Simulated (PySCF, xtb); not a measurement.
AlH2, SMILES [AlH2], multiplicity 2.

Harmonic wavenumbers (cm⁻¹) from xtb with GFN2-xTB at its own minimum, in rising order: 552, 1592, 1607.

Task: What does PBE-D3(BJ)/def2-TZVPD (PySCF 2.14.0) give at its own minimum? (An estimate is asked for; the answer gives what the named calculation found.)

Result: 739, 1755, 1803. Paired by order, the mean absolute difference is 182 cm⁻¹ and the zero-point energies are 5.4 and 6.1 kcal/mol.
